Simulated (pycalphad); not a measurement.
Computed with pycalphad from the COST 507 light-alloy database (1999), at 1 atm. These are 1990s assessments: newer ones move some temperatures and phases. The system is extrapolated from its subsystems; higher-order compounds may be missing. Amounts are mole fractions of atoms. Kinetics are ignored, which matters at the lower temperatures.

**Question.** Give the equilibrium state of Al-2.451Zn-0.8094Cu-0.8757Mg (wt.%) at 580 K.

**Answer.** FCC_A1, fraction 0.994, with 2.5 Zn, 0.48 Cu, 0.76 Mg wt.%; SPHASE, fraction 0.006, with no Zn, 44.8 Cu, 17.1 Mg wt.%.

**Question.** Give the equilibrium state of Al-2.451Zn-0.8094Cu-0.8757Mg (wt.%) at 460 K.

**Answer.** FCC_A1, fraction 0.976, with 0.90 Zn, 0.05 Cu, 0.27 Mg wt.%; LAVES_C14, fraction 0.012, with 72.9 Zn, 5.5 Cu, 16.8 Mg wt.%; SPHASE, fraction 0.011, with no Zn, 44.8 Cu, 17.1 Mg wt.%.

Database names, with the compositions (at.%) that they take in these runs: SPHASE: Al 50 Cu 25 Mg 25; LAVES_C14: Zn 47-61 Mg 33 Al 5-13 Cu 1-7. FCC_A1 is fcc. An entry "none" or "no" means that the model of the phase leaves that element out.
